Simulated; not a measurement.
Worked example: self-consistent single point of YSi2 (P1, 3 atoms in the cell) in the unnamed code.

Method of the run: RPBE-D3BJ, default PAW files made with PBE (plane waves; the unnamed code).

```
CELL_PARAMETERS angstrom
      0.00000     3.39860     3.39860
      3.39860     0.00000     3.39860
      3.39860     3.39860     0.00000
ATOMIC_POSITIONS crystal
  Y  0.00158 0.99762 0.00380
  Si 0.24928 0.24858 0.24537
  Si 0.74914 0.75381 0.75083
```

Reference input (self-consistent single point, DFT, PBE, plane waves, default PAW files): kpoints.mp_grid.grid = 7 7 7; kpoints.mp_grid.shift = 0.5 0.5 0.5; hamiltonian.xc = pbe; hamiltonian.pseudopotentials = {kind: paw} (the program's default PAW files); scf.occupations.method = cold; scf.occupations.width = 0.1 eV. This run's input differs from it in these lines:

Input for the unnamed code:
```diff
@@ -14,3 +14,4 @@
 hamiltonian:
-  xc: pbe
+  xc: rpbe
+  dispersion: d3bj
   pseudopotentials:
```

Output, abridged:

```
SCF iter   1: F=—  HF=-5137.025018 eV  |F-HF|=—  |Δ(HF+E_count)|=         —  Δρ=2.42e-3  dr2=7.15e-3  ethr=1.77e-3  ⟨swp⟩=5.6  Hψ=14214  notcnv=0
all-band conjugate gradients solve this SCF's bands
preconditioner: auto → Kerker (q_TF=auto, 2.154 Å⁻¹)
SCF iter   2: F=—  HF=-5137.024163 eV  |F-HF|=—  |Δ(HF+E_count)|=   8.56e-4  S|Δr|=    0.00e0  Δρ=1.46e-3  dr2=2.38e-3  ethr=3.76e-5  ⟨swp⟩=2.2  Hψ=4941  notcnv=0
SCF iter   3: F=—  HF=-5137.024420 eV  |F-HF|=—  |Δ(HF+E_count)|=   2.57e-4  S|Δr|=    0.00e0  Δρ=1.98e-4  dr2=4.94e-5  ethr=1.25e-5  ⟨swp⟩=2.5  Hψ=3563  notcnv=0
SCF iter   4: F=—  HF=-5137.024462 eV  |F-HF|=—  |Δ(HF+E_count)|=   4.25e-5  S|Δr|=    0.00e0  Δρ=6.07e-5  dr2=5.42e-6  ethr=2.60e-7  ⟨swp⟩=2.1  Hψ=3561  notcnv=0
SCF iter   5: F=—  HF=-5137.024474 eV  |F-HF|=—  |Δ(HF+E_count)|=   1.16e-5  S|Δr|=    0.00e0  Δρ=2.41e-5  dr2=1.12e-6  ethr=2.85e-8  ⟨swp⟩=2.1  Hψ=3371  notcnv=0
SCF iter   6: F=-5137.024477 eV  HF=-5137.024477 eV  |F-HF|=9.27e-8  |Δ(HF+E_count)|=   3.23e-6  S|Δr|=    0.00e0  Δρ=7.24e-6  dr2=4.24e-8  ethr=5.26e-10  ⟨swp⟩=4.9  Hψ=12954  notcnv=0
SCF 1 converged in 6 iterations: F = -5137.024477 eV  dr2 = 4.24e-8
Stability not checked (fill_not_monotonic)
Free energy (F): -5137.024477 eV
Internal energy: -5137.023036 eV  (E = F + TS)
E sigma→0 (E₀):  -5137.023997 eV
Entropy (-TS):   -0.001441 eV (-0.480 meV/atom)
Fermi energy:    6.725514 eV
--- Forces (eV/Å), atoms counted from 1 ---
  atom   1  Y     -0.04864393    -0.17388353     0.01753944
  atom   2  Si     0.06000293     0.11273831     0.01849905
  atom   3  Si    -0.01136222     0.06113041    -0.03603561
--- Stress (GPa, compression-positive) ---
      -13.673053       0.105050       0.102882
        0.105050     -13.669742       0.292878
        0.102882       0.292878     -13.641149
  P = ⅓ Tr σ = -13.6613 GPa (-136.613 kbar)
  The stress holds the Pulay correction. Without it, at fixed plane waves, as pw.x and ABINIT print it: P = -13.6710 GPa
```

The run converged in 6 iterations. Against the reference run the pressure goes from -4.14 to -13.66 GPa and the largest force goes from 0.168 to 0.181 eV/Å.

The starting cell was generated: these elements placed on a structure prototype, without a prior relaxation; it need not be a known phase or ordering of this composition. Its atoms were displaced at random. With a pressure of about -14 GPa the cell is away from its equilibrium volume at this level. The unnamed code's pressure includes its estimate of the finite-basis (Pulay) stress.
